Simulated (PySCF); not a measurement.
Highest occupied level (eV) of eight boron compounds: PBE beside M06-2X, computed with PySCF for isolated molecules in the bases named; differences from unrounded values. The eight are the first of their class met in an unordered collection, after screening for sound electronic states; none was chosen by its value. Each molecule has one DFT geometry for both levels.

| molecule | basis | M06-2X | PBE | difference |
|---|---|---|---|---|
| C₂H₆BNO, SMILES NB1CCO1 | def2-TZVP | -9.01 | -6.06 | 2.95 |
| C₂H₅BFNO, SMILES C1OB(N)[C@H]1F | def2-TZVP | -9.35 | -6.38 | 2.97 |
| C5H7BO, SMILES C#CB1OC[C@@H]1C | def2-TZVP | -9.07 | -6.55 | 2.52 |
| C₂H₃BO₃, SMILES O1CC(B1O)=O | def2-TZVP | -8.74 | -5.74 | 2.99 |
| C3H4BNO2, SMILES O=C1CB(O)C=N1 | def2-TZVP | -8.74 | -5.79 | 2.95 |
| C2H5BO3, SMILES CB(O)C(=O)O | def2-TZVP | -9.70 | -6.51 | 3.19 |
| C4H4BNO, SMILES C#C[C@@H]1N=CB1O | def2-TZVP | -8.54 | -5.97 | 2.57 |
| C3H9BFN, SMILES CCNB(C)F | def2-TZVP | -8.90 | -6.16 | 2.73 |

PBE lies below M06-2X in 0 and above it in 8 of the eight; the mean signed difference is 2.86 and the largest 3.19 eV.
